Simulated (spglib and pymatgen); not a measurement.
**SrLi2SiO4 in P3₁21**

Space group P3₁21 (No. 152); a = b = 5.0812 Å, c = 12.5812 Å, α = β = 90.00°, γ = 120.00°

```csv
atom,site,symmetry,x,y,z
Li,6c,1,0.4080,0.0721,0.0787
Sr,3b,.2.,0.5807,0.5807,0.5000
Si,3a,.2.,0.7227,0.7227,0.0000
O,6c,1,0.4852,0.0358,0.4397
O,6c,1,0.7610,0.0666,0.0040
```

### Question
Expand the sites to the full conventional cell.

### Answer
24 atoms, in fractional coordinates:

```json
[
 {"atom": "Li", "x": "0.0721", "y": "0.4080", "z": "0.9213"},
 {"atom": "Li", "x": "0.3359", "y": "0.9279", "z": "0.5880"},
 {"atom": "Li", "x": "0.4080", "y": "0.0721", "z": "0.0787"},
 {"atom": "Li", "x": "0.5920", "y": "0.6641", "z": "0.2546"},
 {"atom": "Li", "x": "0.6641", "y": "0.5920", "z": "0.7454"},
 {"atom": "Li", "x": "0.9279", "y": "0.3359", "z": "0.4120"},
 {"atom": "Sr", "x": "0.0000", "y": "0.4193", "z": "0.1667"},
 {"atom": "Sr", "x": "0.4193", "y": "0.0000", "z": "0.8333"},
 {"atom": "Sr", "x": "0.5807", "y": "0.5807", "z": "0.5000"},
 {"atom": "Si", "x": "0.0000", "y": "0.2773", "z": "0.6667"},
 {"atom": "Si", "x": "0.2773", "y": "0.0000", "z": "0.3333"},
 {"atom": "Si", "x": "0.7227", "y": "0.7227", "z": "0.0000"},
 {"atom": "O", "x": "0.0358", "y": "0.4852", "z": "0.5603"},
 {"atom": "O", "x": "0.4494", "y": "0.9642", "z": "0.2270"},
 {"atom": "O", "x": "0.4852", "y": "0.0358", "z": "0.4397"},
 {"atom": "O", "x": "0.5148", "y": "0.5506", "z": "0.8936"},
 {"atom": "O", "x": "0.5506", "y": "0.5148", "z": "0.1064"},
 {"atom": "O", "x": "0.9642", "y": "0.4494", "z": "0.7730"},
 {"atom": "O", "x": "0.0666", "y": "0.7610", "z": "0.9960"},
 {"atom": "O", "x": "0.2390", "y": "0.3056", "z": "0.3293"},
 {"atom": "O", "x": "0.3056", "y": "0.2390", "z": "0.6707"},
 {"atom": "O", "x": "0.6944", "y": "0.9334", "z": "0.6627"},
 {"atom": "O", "x": "0.7610", "y": "0.0666", "z": "0.0040"},
 {"atom": "O", "x": "0.9334", "y": "0.6944", "z": "0.3373"}
]
```

The structure is the DFT-relaxed one (GGA, GGA+U or r2SCAN) of Materials Project entry mp-1191141. Analysis: spglib and pymatgen, 0.01 Å.
